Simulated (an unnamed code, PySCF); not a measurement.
Process, species as SMILES: CCC(=O)O + 5 [H][H] (H2) → 3 C (CH4) + 2 O (H2O)
Each molecule is optimised on its own at B3LYP-D3(BJ)/def2-TZVP (unnamed code), one conformer each, not searched for the lowest.

Property: energy of full hydrogenation (enthalpy at 298 K, with B3LYP-D3(BJ) rigid-rotor harmonic-oscillator terms from PySCF), in kcal/mol. Correlated levels leave the core frozen unless marked. No spin-orbit coupling. Non-relativistic. Basis-set limits of correlation are two-point, X^-3; Hartree-Fock from the larger set. The bracket is a focal-point correction in the basis named.

From measured enthalpies of formation at 298 K: -60.1 kcal/mol (CCC(=O)O -108.9, CRC Handbook; [H][H] (H2) 0.0, ATcT 1.112; C (CH4) -17.8, ATcT 1.112; O (H2O) -57.8, ATcT 1.112). It holds spin-orbit effects, and any other conformers, which the calculations lack, and core correlation, which the frozen-core levels lack. This is an older compilation, not checked against later work.

| level | program | energy of full hydrogenation (kcal/mol) | error against measurement |
|---|---|---|---|
| HF/6-31G | unnamed code | -78.8 | -18.7 |
| PBE0-D4/def2-TZVP | unnamed code + dftd4 | -57.5 | 2.6 |
| LC-wPBE/def2-TZVPD | unnamed code | -63.4 | -3.3 |
| MP2/aug-cc-pVTZ | unnamed code | -61.0 | -0.9 |
| CCSD(T)/cc-pwCVTZ | unnamed code | -57.5 | 2.6 |
| RI-MP2/CBS(aug-cc-pVTZ,aug-cc-pVQZ)+[CCSD(T)-MP2]/aug-cc-pVDZ | unnamed code | -61.1 | -1.0 |
| RI-MP2/CBS(aug-cc-pVTZ,aug-cc-pVQZ)+[CCSD(T)-MP2]/aug-cc-pVTZ | unnamed code | -61.5 | -1.4 |
